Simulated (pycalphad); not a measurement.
Computed with pycalphad from the COST 507 light-alloy database (1999), at 1 atm. The database dates from 1999; later assessments differ in places, in temperatures and in the compounds included. The system is extrapolated from its subsystems; higher-order compounds may be missing. Diffusion is slow at the low end, where real alloys seldom reach equilibrium.

Problem. How does the equilibrium phase assembly of Mg-0.6412Al-0.7991Li-3.801Cu (wt.%) change on cooling from 1050 K to 350 K?

Solution. 
| T (K) | phases above | phases below |
|---|---|---|
| 901.3 | LIQUID | HCP_A3 + LIQUID |
| 787.4 | HCP_A3 + LIQUID | HCP_A3 + LAVES_C15 + LIQUID |
| 757.4 | HCP_A3 + LAVES_C15 + LIQUID | CUMG2 + HCP_A3 + LAVES_C15 |
Changes were sought between steps of 25 K, so a narrower field can be missed.

Database names, with the compositions (at.%) that they take in these runs: LAVES_C15: Cu 45-47 Mg 33 Al 19-22; CUMG2: Mg 67 Cu 33. HCP_A3 is hcp.
